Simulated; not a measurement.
## Formation energy of CoO (R-3m) from the elements: levels of theory

This concerns the formation energy of CoO (R-3m) from the elements. Reaction: Co (hcp) + 1/2 O2 (gas) → CoO (R-3m). A negative value means that the right-hand side lies lower. The value is per atom of the solid.

CoO (R-3m), 4 atoms in the cell; metallic (partly filled levels) with PBE; spin state with PBE: moments up on 1 and down on 1 atoms, net moment 0.0 μB a cell. Conventional cell: a = 2.827 Å, b = 2.827 Å, c = 8.007 Å, α = 90.00°, β = 90.00°, γ = 120.00°.

Co (hcp, P6₃/mmc), 2 atoms in the cell; spin state with PBE: parallel moments, net moment 3.2 μB a cell.

The program with PAW potentials; structures come from PBE relaxations, nuclei static, no net charge. The program runs with its default PAW set. Other levels take these structures, unless marked own geometry. The lattices are those relaxed with PBE, so at other levels the solids can be strained, which adds to the spread. A dispersion term (D3(BJ), or D4 for r2SCAN) was computed beside these levels and is taken off wherever the name lacks it. The PAW files were made for PBE and serve at the other functionals too. Space groups of crystals are read within 0.01 Å. No Hubbard U is applied. Spin states are those reached from the starting moments, not proven ground states. The state moves with the level: Co (hcp) has a net moment of 3.5 μB with r2SCAN+D4 and 3.2 μB with PBE. The state moves with the level: CoO (R-3m) is free of partly filled levels with r2SCAN (own geometry) but metallic or partly filled with PBE; Co (hcp) has a net moment of 3.5 μB with r2SCAN (own geometry) and 3.2 μB with PBE.

```
Functional             value (eV/atom)
---------------------  ---------------
PBE                              -0.60
LDA                                  ?
PBEsol                           -0.64
RPBE                             -0.49
r2SCAN+D4                        -1.05
r2SCAN (own geometry)                ?
```

Q: What belongs in the gaps?

A: 
- LDA, value (eV/atom): -0.78
- r2SCAN (own geometry), value (eV/atom): -1.09

The levels shown span 0.60 eV/atom, from r2SCAN (own geometry) (-1.09) to RPBE (-0.49).

Rough cost of one single point on CoO (R-3m), against PBEsol's on the same shared machine and with each level's own mesh and cutoff: r2SCAN about 10 times.
